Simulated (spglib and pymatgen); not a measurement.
Film: Cu3Ge, Pmmn, origin choice 1 (No. 59), a = 4.1708 Å, b = 5.2110 Å, c = 4.5412 Å, α = β = γ = 90.00°.

Substrate: InP, F-43m (No. 216), a = b = c = 5.9039 Å, α = β = γ = 90.00°; face (110).

Q: Find a small coincidence cell for low-index faces of Cu3Ge on InP (110), and its misfit.

A: One answer among several that fit: lattice matching after Zur and McGill, cells up to 250 Å², about 3 % in length and 1 % in angle, strain as put on the film; geometry alone, chemistry at the interface ignored.

```csv
film face,film meshes,substrate meshes,area (Å²),side 1 (Å),side 2 (Å),angle (°),strain 1 (%),strain 2 (%)
(100),none,–,–,–,–,–,–,–
(010),4,3,73.9,4.17,17.71,90.0,+0.1,-2.5
(001),7,6,147.9,4.17,35.42,90.0,+0.1,-2.9
(110),none,–,–,–,–,–,–,–
```

InP: The structure is the DFT-relaxed one (GGA, GGA+U or r2SCAN) of Materials Project entry mp-20351.

Structure: Materials Project mp-19724, relaxed with DFT. (spglib and pymatgen; tolerance 0.01 Å.)
